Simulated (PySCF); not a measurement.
CH4Cl2FNSi, SMILES N[Si](Cl)(Cl)CF.

Geometry: B3LYP-D3(BJ)/def2-SVP. This is a generated structure with no PubChem entry under its InChIKey; it may be hypothetical. Other conformers were not sampled.

Two levels are set side by side: PBE/def2-TZVP (PySCF) and CAM-B3LYP/def2-TZVP (PySCF). Same geometry, gas phase. Differences are taken from unrounded values.

```json
[
 {"quantity": "orbital gap (eV)", "CAM-B3LYP": "10.90"},
 {"quantity": "highest occupied level (eV)", "CAM-B3LYP": "-9.66"},
 {"quantity": "lowest empty level (eV)", "CAM-B3LYP": "1.23"},
 {"quantity": "dipole moment (D)", "CAM-B3LYP": "2.23"},
 {"quantity": "mean polarisability (bohr³)", "CAM-B3LYP": "65.6"}
]
```

**Question.** What does PBE give, and how far is it from CAM-B3LYP? (The exact figures need the calculation; the answer reports its results.)

**Answer.** 
```json
[
 {"quantity": "orbital gap (eV)", "PBE": "6.22", "PBE minus CAM-B3LYP": "-4.68"},
 {"quantity": "highest occupied level (eV)", "PBE": "-6.75", "PBE minus CAM-B3LYP": "2.91"},
 {"quantity": "lowest empty level (eV)", "PBE": "-0.53", "PBE minus CAM-B3LYP": "-1.76"},
 {"quantity": "dipole moment (D)", "PBE": "2.15", "PBE minus CAM-B3LYP": "-0.08"},
 {"quantity": "mean polarisability (bohr³)", "PBE": "69.2", "PBE minus CAM-B3LYP": "3.7"}
]
```

Without exact exchange PBE keeps part of each electron's self-repulsion, which lifts occupied levels and narrows the gap. Loosely held outer electrons make PBE densities more polarisable. Differences between two approximate levels are no errors against the true value.

Rough cost on one machine, each run with all the roots and properties that it gave: CAM-B3LYP against PBE within a factor of 2.
